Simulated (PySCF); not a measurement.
Gas-phase reaction: InH + InH3 + Cl2 ⇌ 2 InH2Cl

Method: PySCF energies plus ideal-gas RRHO corrections (1 bar). † marks an energy on the PBE0/def2-TZVP geometry and frequencies. All species are closed-shell singlets. In: scalar-relativistic def2 core potential, no spin-orbit coupling. InH, InH3, InH2Cl: computed as isolated molecules; such fragments, hydroxides, amides, oligomers or adducts are transient or little studied in the gas. The harmonic model lacks anharmonicity and excited electronic states, which grow with temperature; levels with a mode under 35 cm⁻¹ are left out.

ΔH° and ΔS° at 298 K: BLYP/def2-TZVP† -368 kJ, -107 J/K; HF/def2-TZVP† -440 kJ, -107 J/K; M06-2X/def2-TZVP† -439 kJ, -107 J/K.

Problem. With the heat capacities included, give log10 K (1 bar) at 500, 1000, 1200, 1600, 1800 K from BLYP/def2-TZVP†, HF/def2-TZVP†, M06-2X/def2-TZVP†.

Solution. 
```
T (K)  BLYP/def2-TZVP†  HF/def2-TZVP†  M06-2X/def2-TZVP†
-----  ---------------  -------------  -----------------
500               32.9           40.4               40.3
1000              13.8           17.5               17.4
1200              10.6           13.7               13.7
1600               6.6            9.0                8.9
1800               5.3            7.4                7.4
```
